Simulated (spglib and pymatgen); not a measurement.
Film: TmCdNi4, F-43m (No. 216), a = b = c = 6.9182 Å, α = β = γ = 90.00°.

Substrate: Pt, Fm-3m (No. 225), a = b = c = 3.9432 Å, α = β = γ = 90.00°; face (001).

**Question.** Find a small coincidence cell for low-index faces of TmCdNi4 on Pt (001), and its misfit.

**Answer.** One answer among several that fit: lattice matching after Zur and McGill, cells up to 250 Å², about 3 % in length and 1 % in angle, strain as put on the film; geometry alone, chemistry at the interface ignored.

```
film face  film meshes  substrate meshes  area (Å²)  side 1 (Å)  side 2 (Å)  angle (°)  strain 1 (%)  strain 2 (%)
---------  -----------  ----------------  ---------  ----------  ----------  ---------  ------------  ------------
(001)                4                13      101.1       10.05       10.05       90.0          +2.8          +2.8
(110)                5                21      163.3        8.36       19.72       81.9          -1.3          -2.3
(111)                8                21      163.3        8.36       19.52       90.0          -1.3          -0.3
(211)                4                30      233.2       11.83       19.72       90.0          -1.3          +0.8
```

Pt: Coordinates from mp-126 of the Materials Project (computed, not measured).

Coordinates from mp-1072553 of the Materials Project (computed, not measured). Worked out with spglib and pymatgen to 0.01 Å.
